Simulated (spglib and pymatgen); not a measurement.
```cif
data_Li9NS3
_chemical_formula_sum 'Li9 S3 N1'
_space_group_name_H-M_alt 'Pm-3m'
_space_group_IT_number 221
_space_group_name_Hall '-P 4 2 3'
_cell_length_a 5.45578
_cell_length_b 5.45578
_cell_length_c 5.45578
_cell_angle_alpha 90.000
_cell_angle_beta 90.000
_cell_angle_gamma 90.000
loop_
_atom_site_label
_atom_site_type_symbol
_atom_site_symmetry_multiplicity
_atom_site_Wyckoff_symbol
_atom_site_fract_x
_atom_site_fract_y
_atom_site_fract_z
_atom_site_occupancy
Li1 Li 8 g 0.21686 0.21686 0.21686 1
Li2 Li 1 b 0.50000 0.50000 0.50000 1
S1 S 3 c 0.00000 0.50000 0.50000 1
N1 N 1 a 0.00000 0.00000 0.00000 1
```

**Question.** Compute the powder pattern for Cu Kα radiation (λ = 1.54184 Å).

**Answer.** Simulated powder pattern, Cu Kα, λ = 1.54184 Å (kinematic, ideal powder, no thermal factors, no anomalous dispersion; the 30 strongest lines at most, above 1 %, up to 2θ = 90°):

```csv
2θ (°),d (Å),I/Imax (%),hkl
16.25,5.456,6.4,(100)
23.05,3.858,3.3,(110)
28.33,3.150,100,(111)
32.83,2.728,27,(200)
36.84,2.440,12,(210)
40.50,2.227,2.2,(211)
47.11,1.929,61,(220)
50.16,1.819,4.4,(300)+(221)
53.08,1.725,1.5,(310)
55.89,1.645,33,(311)
58.61,1.575,5.8,(222)
68.83,1.364,8.3,(400)
71.27,1.323,4.2,(322)+(410)
76.04,1.252,14,(331)
78.38,1.220,8.7,(420)
80.71,1.191,2.4,(421)
87.62,1.114,16,(422)
89.90,1.091,1.7,(430)+(500)
```

Structure: Materials Project mp-557964, relaxed with DFT. Analysis: spglib and pymatgen, 0.01 Å.
